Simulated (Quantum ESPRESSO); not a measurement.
Cs2KTlCl6, space group Fm-3m (No. 225):

```yaml
crystal:
  lattice:
    - [0.00000, 5.64544, 5.64544]
    - [5.64544, 0.00000, 5.64544]
    - [5.64544, 5.64544, 0.00000]
  atoms:
    - { symbol: K, position: [0.50000, 0.50000, 0.50000] }
    - { symbol: Cs, position: [0.75000, 0.75000, 0.75000] }
    - { symbol: Cs, position: [0.25000, 0.25000, 0.25000] }
    - { symbol: Tl, position: [0.00000, 0.00000, 0.00000] }
    - { symbol: Cl, position: [0.76754, 0.23246, 0.23246] }
    - { symbol: Cl, position: [0.23246, 0.76754, 0.76754] }
    - { symbol: Cl, position: [0.23246, 0.76754, 0.23246] }
    - { symbol: Cl, position: [0.76754, 0.23246, 0.76754] }
    - { symbol: Cl, position: [0.23246, 0.23246, 0.76754] }
    - { symbol: Cl, position: [0.76754, 0.76754, 0.23246] }
```
The cell comes from the Materials Project (a computed structure). It is Cs2KTlCl6 in Fm-3m; whether this form has been observed was not checked. Stability against distortions was not tested.

```
site  Wyckoff letter  site symmetry
----  --------------  -------------
K                  b           m-3m
Cs                 c           -43m
Tl                 a           m-3m
Cl                 e            4mm
```

Cores are frozen. Against all-electron runs on small test molecules, this scheme's |Vzz| missed by −3 to −9 % on Cl.

Q: Where does symmetry force the field gradient to vanish or to be axial, and what does PBE PAW (JTH datasets; density from pw.x of a modified build of Quantum ESPRESSO, gradients reconstructed from it by a script) give?

A: 
```tsv
site	by symmetry	Vzz (a.u.)	η_Q
K	vanishes (cubic site)	0	–
Cs	vanishes (cubic site)	0	–
Tl	vanishes (cubic site)	0	–
Cl	axial, η = 0 (an axis of order 3 or more)	1.380	0.00
```
